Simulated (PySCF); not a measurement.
Gas-phase reaction: 2 SiF₃OH = 2 SiOF₂ + F₂ + 2 H

Computed with PySCF and rigid-rotor harmonic-oscillator thermochemistry at 1 bar. † marks an energy on the PBE0/def2-TZVP geometry and frequencies; other levels use their own. 6-31G* has spherical d functions here. Open shells (unrestricted): H (multiplicity 2); the rest are closed-shell singlets. B3LYP is the form with VWN-RPA correlation. SiF₃OH, SiOF₂: computed as isolated molecules; such fragments, hydroxides, amides, oligomers or adducts are transient or little studied in the gas.

```json
[
 {"level": "B3LYP/def2-TZVP†", "ΔH°(298 K), kJ": "1674"},
 {"level": "HF/6-31G*", "ΔH°(298 K), kJ": "(withheld)"},
 {"level": "HF/def2-TZVP†", "ΔH°(298 K), kJ": "1728"},
 {"level": "M06-2X/def2-TZVP†", "ΔH°(298 K), kJ": "(withheld)"},
 {"level": "PBE0/def2-SVP†", "ΔH°(298 K), kJ": "(withheld)"},
 {"level": "LDA/def2-TZVP†", "ΔH°(298 K), kJ": "1743"}
]
```

Question: Complete the blanks.

Answer: 
- HF/6-31G*, ΔH°(298 K), kJ: 1685
- M06-2X/def2-TZVP†, ΔH°(298 K), kJ: 1760
- PBE0/def2-SVP†, ΔH°(298 K), kJ: 1674
